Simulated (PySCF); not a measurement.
Gas-phase reaction: 2 HBO₂ + BF₃.H₂O = 2 BF(OH)₂ + BO + F

Method: PySCF energies (xtb for GFN2) plus ideal-gas RRHO corrections (1 bar). † marks an energy on the PBE0/def2-TZVP geometry and frequencies; other levels use their own. MP2 and CCSD(T) freeze the core. 6-31G* has spherical d functions here. Open shells (unrestricted): BO (multiplicity 2), F (multiplicity 2, electronic degeneracy 6); the rest are closed-shell singlets. GFN2 has no spin-polarisation term. Spin-orbit splitting is ignored; it lowers the true energy and changes the entropy of F. B3LYP is the form with VWN-RPA correlation. Adducts (BF₃.H₂O) have no counterpoise correction, and HF, PBE, BLYP, B3LYP and PBE0 lack dispersion. BF₃.H₂O, BF(OH)₂: computed as isolated molecules; such fragments, hydroxides, amides, oligomers or adducts are transient or little studied in the gas. MP2 isn't extrapolated to the basis-set limit; its ΔH°(298 K) is 511.6 kJ in def2-SVP and 518.1 kJ in def2-TZVPP. CCSD(T) isn't extrapolated to the basis-set limit; its ΔH°(298 K) is 475.1 kJ in def2-SVP and 479.9 kJ in def2-TZVPP. The harmonic model lacks anharmonicity and excited electronic states, which grow with temperature; levels with a mode under 35 cm⁻¹ are left out. Internal rotation in BF₃.H₂O, BF(OH)₂ is treated as a harmonic vibration of one conformer, which makes the entropy rough.

```json
[
 {"level": "B3LYP/6-31G*", "ΔE electronic, kJ": "505", "ΔH°(298 K), kJ": "505", "ΔS°(298 K), J/K": "110", "ΔG°(2000 K), kJ": "288"},
 {"level": "CCSD(T)/def2-SVP†", "ΔE electronic, kJ": "475", "ΔH°(298 K), kJ": "475", "ΔS°(298 K), J/K": "109", "ΔG°(2000 K), kJ": "260"},
 {"level": "GFN2-xTB", "ΔE electronic, kJ": "550", "ΔH°(298 K), kJ": "551", "ΔS°(298 K), J/K": "107", "ΔG°(2000 K), kJ": "340"},
 {"level": "M06-2X/def2-TZVP†", "ΔE electronic, kJ": "489", "ΔH°(298 K), kJ": "489", "ΔS°(298 K), J/K": "109", "ΔG°(2000 K), kJ": "273"},
 {"level": "MP2/def2-TZVPP†", "ΔE electronic, kJ": "518", "ΔH°(298 K), kJ": "518", "ΔS°(298 K), J/K": "109", "ΔG°(2000 K), kJ": "303"},
 {"level": "PBE/def2-SVP", "ΔE electronic, kJ": "536", "ΔH°(298 K), kJ": "536", "ΔS°(298 K), J/K": "115", "ΔG°(2000 K), kJ": "309"},
 {"level": "PBE0/def2-SVP†", "ΔE electronic, kJ": "495", "ΔH°(298 K), kJ": "494", "ΔS°(298 K), J/K": "109", "ΔG°(2000 K), kJ": "279"},
 {"level": "PBE0/def2-TZVP", "ΔE electronic, kJ": "480", "ΔH°(298 K), kJ": "480", "ΔS°(298 K), J/K": "109", "ΔG°(2000 K), kJ": "264"},
 {"level": "r2SCAN/def2-TZVP†", "ΔE electronic, kJ": "482", "ΔH°(298 K), kJ": "482", "ΔS°(298 K), J/K": "109", "ΔG°(2000 K), kJ": "266"}
]
```
ΔH° is lowest at CCSD(T)/def2-SVP† and highest at GFN2-xTB. No reference value is set beside these.
